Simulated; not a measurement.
This concerns the strain energy of MgS, cell A over cell B. The value is E(A) − E(B), in meV per atom.

A: MgS (wurtzite, P6₃mc), 4 atoms in the cell, strained: lattice held at the given values; this is a cell whose start was taken from, or built on, an entry of a structure database, and that this text hasn't matched to a measured one, k-point mesh 9×9×5 on the run's own vectors.
```xyz
4
Lattice="3.8732 0.0000 0.0000 -1.9366 3.3543 0.0000 0.0000 0.0000 6.5609" Properties=species:S:1:pos:R:3 pbc="T T T"
Mg     1.9366     1.1181     3.3021
Mg     0.0000     2.2362     6.5826
S      0.0000     2.2362     2.4386
S      1.9366     1.1181     5.7191
```

B: MgS (wurtzite, P6₃mc), 4 atoms in the cell, strained: lattice held at the given values; this is a cell whose start was taken from, or built on, an entry of a structure database, and that this text hasn't matched to a measured one, k-point mesh 9×9×5 on the run's own vectors.
```
CELL_PARAMETERS angstrom
      4.03462     0.00000     0.00000
     -2.01731     3.49408     0.00000
      0.00000     0.00000     6.43229
ATOMIC_POSITIONS crystal
  Mg 0.66667 0.33333 0.49649
  Mg 0.33333 0.66667 0.99649
  S  0.33333 0.66667 0.37850
  S  0.66667 0.33333 0.87850
```

All numbers come from an electronic-structure code, plane waves with PAW, its PAW set soft_1, cutoff 420 eV, 500 eV for r2SCAN. The structures are at rest with PBE, within the held lattices; other levels are single points on them. HSE06 runs on coarser k-point meshes, mended by the PBE difference between the two meshes. Neutral cells; Fermi-Dirac smearing of at most 0.05 eV in the solids, energies taken to zero width. The lattices are those relaxed with PBE or held as stated, so at other levels the solids can be strained, which adds to the spread. A dispersion term (D3(BJ), or D4 for r2SCAN) was computed beside these levels and is taken off wherever the name lacks it. Space groups of crystals are read within 0.01 Å. Nuclei at rest; no vibrational terms.

Q: Estimate the value that HSE06 returns for this input.

A: 25 meV/atom for A less B, so MgS (wurtzite, P6₃mc) (B) lies lower.

Q: What do the other levels give, and how wide is the spread?

A: 
```
Functional  value (meV/atom)  less HSE06
----------  ----------------  ----------
PBE                       34           9
r2SCAN                    25           0
```

The levels shown span 9 meV/atom, from r2SCAN (25) to PBE (34).
